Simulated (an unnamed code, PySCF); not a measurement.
The pair A = CH2O (SMILES C=O) (first 4 atoms), B = AsH3 (SMILES [AsH3]); geometry from B3LYP-D3(BJ)/def2-TZVP.
(charge 0, multiplicity 1):
```xyz
8

C      0.000     0.249    -0.409
O      0.363     1.054     0.405
H     -0.205    -0.803    -0.135
H     -0.147     0.520    -1.471
As     0.439    -0.776     3.070
H      1.782    -0.063     3.134
H      0.584    -1.318     4.492
H     -0.317     0.456     3.545
```

Correlated levels freeze the cores. Filled d and f shells under p-block atoms count as core. CBS: X⁻³ extrapolation of the correlation energy, Hartree–Fock from the larger set. MP2 and its Hartree–Fock in aug-cc-pVTZ are density fitted.

Run with the unnamed code (Gaussian basis) for Hartree–Fock, density functionals and correlated methods; PySCF for the dispersion terms. Each number belongs to the level named beside it.

The monomers are drawn apart, rigid, along the line of their centres of mass. Counterpoise-corrected interaction energies (kcal/mol):

| level | R = 4.707 Å | R = 6.001 Å |
|---|---|---|
| PBE/def2-TZVPPD | -0.4738 | -0.1260 |
| PBE-D3(BJ)/def2-TZVPPD | -0.7521 | -0.1964 |
| wB97M-V/def2-TZVPPD | -0.6558 | -0.1897 |
| MP2/CBS(aug-cc-pVDZ, aug-cc-pVTZ) + ΔCCSD(T)/aug-cc-pVDZ | -0.6624 | -0.1915 |

Question: R is the distance of the centres of mass. Find the local exponent m of E ∝ R⁻ᵐ between the two points.

Answer: 
m = ln(E₁/E₂)/ln(R₂/R₁): PBE/def2-TZVPPD 5.5; PBE-D3(BJ)/def2-TZVPPD 5.5; wB97M-V/def2-TZVPPD 5.1; MP2/CBS(aug-cc-pVDZ, aug-cc-pVTZ) + ΔCCSD(T)/aug-cc-pVDZ 5.1. For scale, two fixed dipoles give m = 3, dipole and quadrupole 4, quadrupoles 5, and dispersion or dipole-induced dipole 6 at long range; at these distances several terms mix, and what is left of overlap and damping shifts m, so it need not match one of them.

The unnamed code is a quantum-chemistry and plane-wave program.
